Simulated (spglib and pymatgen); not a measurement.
# RbSm2Ag3Se5: a form to analyse

Space group Cmcm (No. 63); a = 4.3456 Å, b = 15.3143 Å, c = 17.6186 Å, α = β = γ = 90.00°

| atom | site | symmetry | x | y | z |
|---|---|---|---|---|---|
| Rb | 4c | m2m | 0.0000 | 0.4362 | 0.2500 |
| Sm | 8f | m.. | 0.0000 | 0.6911 | 0.0956 |
| Ag | 8f | m.. | 0.0000 | 0.0844 | 0.5359 |
| Ag | 4c | m2m | 0.0000 | 0.1602 | 0.2500 |
| Se | 8f | m.. | 0.0000 | 0.3223 | 0.0705 |
| Se | 8f | m.. | 0.0000 | 0.0639 | 0.1202 |
| Se | 4c | m2m | 0.0000 | 0.2427 | 0.7500 |

Question: With the formal charges Rb +1, Sm +3, Ag +1, Se -2, give the electrostatic site potentials and the Ewald energy per formula unit.

Answer: Ewald energy -169.78 eV per RbSm2Ag3Se5 (-16381 kJ/mol). Potentials: Rb (4c) -10.52 V, Sm (8f) -21.28 V, Ag (8f) -9.68 V, Ag (4c) -9.94 V, Se (8f at 0.000, 0.322, 0.071) 18.21 V, Se (8f at 0.000, 0.064, 0.120) 16.97 V, Se (4c) 15.68 V (zero of potential: the cell average). This is the point-charge term alone, without repulsion, polarisation or covalency.

The structure is the DFT-relaxed one (GGA, GGA+U or r2SCAN) of Materials Project entry mp-18710. Analysis: spglib and pymatgen, 0.01 Å.
